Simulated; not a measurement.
# Quick settings and what they miss: Cs₂InAgBr₆ (P1, 10 atoms in the cell)

Self-consistent single point.

```yaml
crystal:
  lattice:
    - [0.00000, 5.61200, 5.61200]
    - [5.61200, 0.00000, 5.61200]
    - [5.61200, 5.61200, 0.00000]
  atoms:
    - { symbol: Cs, position: [0.75523, 0.75697, 0.74922] }
    - { symbol: Cs, position: [0.24879, 0.26600, 0.24195] }
    - { symbol: In, position: [0.97795, 0.00438, 0.01243] }
    - { symbol: Ag, position: [0.49487, 0.49735, 0.52466] }
    - { symbol: Br, position: [0.77444, 0.23294, 0.23528] }
    - { symbol: Br, position: [0.24455, 0.75417, 0.74599] }
    - { symbol: Br, position: [0.24509, 0.77013, 0.22644] }
    - { symbol: Br, position: [0.74601, 0.25353, 0.76206] }
    - { symbol: Br, position: [0.25934, 0.22654, 0.75490] }
    - { symbol: Br, position: [0.75373, 0.73799, 0.24707] }
```

Level of theory: PBEsol, default PAW files made with PBE (plane waves).

Base settings: basis.ecutwfc = 30.9 Ry; kpoints.mp_grid.grid = 2 2 2; kpoints.mp_grid.shift = 0.5 0.5 0.5; hamiltonian.xc = pbesol; hamiltonian.pseudopotentials = {kind: paw} (the program's default PAW files); scf.occupations.method = gaussian; scf.occupations.width = 0.0015 Ry.

Tight run (finer mesh or higher cutoff; not a proven limit): basis.ecutwfc: 30.9 Ry → 43.4 Ry; kpoints.mp_grid.grid: 2 2 2 → 3 3 3; scf.convergence.dr2_threshold: default (1e-07 eV) → 1e-09 eV. It gave top of the valence band (on the code's own zero) 3.18 eV; gap on the k-point mesh 0.72 eV; pressure -1.43 GPa; largest force (vector length) 0.989 eV/Å.

Quick runs, as changes from the base:
- A: the base itself
- B: basis.ecutwfc: 30.9 Ry → 24.6 Ry

Gaps are read on each run's own mesh, which may miss the band edges.

The count of work is k-points × plane waves × bands × iterations; it is no time. 

Pressures in the table are the program's without its Pulay estimate, at a fixed set of plane waves; the tight run's value above holds the estimate.

The starting cell comes from a database of computed structures (which also holds hypothetical and non-ambient phases and stackings), without a prior relaxation at this level. Its atoms were displaced at random from the sites of space group no. 225. The shifted mesh does not hold Γ, so a gap read on it misses any band edge there.

```tsv
run	energy less tight (meV/atom)	pressure less tight (GPa)	largest miss in a force vector (eV/Å)	gap on the mesh less tight (eV)	count of work / tight
A	1.6	-0.01	0.025	0.464	0.13
B	6.1	-0.27	0.022	0.466	0.095
```

Among the runs at the tight run's level, the energy misses run from 1.6 to 6.1 meV/atom.

Left out of this page: 4 runs of the series outside the window shown, repeating another row's setting, or not comparable.

Keys are those of the program.
